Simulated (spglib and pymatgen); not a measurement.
# Mg2Cu3Ge: one structure

```cif
data_Cu6Ge2Mg4
_chemical_formula_sum 'Mg4 Cu6 Ge2'
_space_group_name_H-M_alt 'P63/mmc'
_space_group_IT_number 194
_space_group_name_Hall '-P 6c 2c'
_cell_length_a 5.01600
_cell_length_b 5.01600
_cell_length_c 7.95531
_cell_angle_alpha 90.000
_cell_angle_beta 90.000
_cell_angle_gamma 120.000
loop_
_atom_site_label
_atom_site_type_symbol
_atom_site_symmetry_multiplicity
_atom_site_Wyckoff_symbol
_atom_site_fract_x
_atom_site_fract_y
_atom_site_fract_z
_atom_site_occupancy
Mg1 Mg 4 f 0.33333 0.66667 0.06255 1
Cu1 Cu 6 h 0.34162 0.17081 0.25000 1
Ge1 Ge 2 a 0.00000 0.00000 0.00000 1
```

List the strongest reflections for Cu Kα radiation (λ = 1.54184 Å).

Simulated powder pattern, Cu Kα, λ = 1.54184 Å (kinematic, ideal powder, no thermal factors, no anomalous dispersion; the 30 strongest lines at most, above 1 %, up to 2θ = 90°):

```tsv
2θ (°)	d (Å)	I/Imax (%)	hkl
20.44	4.344	56	(1 0 -1 0)
22.35	3.978	23	(0002)
23.33	3.813	29	(1 0 -1 1)
30.47	2.934	5.6	(1 0 -1 2)
35.80	2.508	7.4	(1 1 -2 0)
39.83	2.263	36	(1 0 -1 3)
41.58	2.172	4.2	(2 0 -2 0)
42.62	2.121	88	(1 1 -2 2)
43.18	2.095	100	(2 0 -2 1)
45.61	1.989	29	(0004)
47.71	1.906	50	(2 0 -2 2)
50.47	1.808	18	(1 0 -1 4)
54.62	1.680	24	(2 0 -2 3)
56.01	1.642	11	(2 1 -3 0)
57.30	1.608	2.6	(2 1 -3 1)
64.34	1.448	1.3	(3 0 -3 0)
67.04	1.396	11	(2 1 -3 3)
69.02	1.361	20	(3 0 -3 2)
71.10	1.326	2.4	(0006)
73.83	1.284	23	(2 0 -2 5)
74.88	1.268	2.1	(1 0 -1 6)
75.02	1.266	14	(2 1 -3 4)
75.87	1.254	24	(2 2 -4 0)
79.56	1.205	2.5	(3 1 -4 0)
80.27	1.196	2.8	(2 2 -4 2)
80.66	1.191	1.4	(3 1 -4 1)
82.25	1.172	4.3	(1 1 -2 6)
85.88	1.132	12	(2 0 -2 6)
89.04	1.099	1.8	(1 0 -1 7)
89.31	1.097	5.8	(3 1 -4 3)
```

Coordinates from mp-1222187 of the Materials Project (computed, not measured). (spglib and pymatgen; tolerance 0.01 Å.)
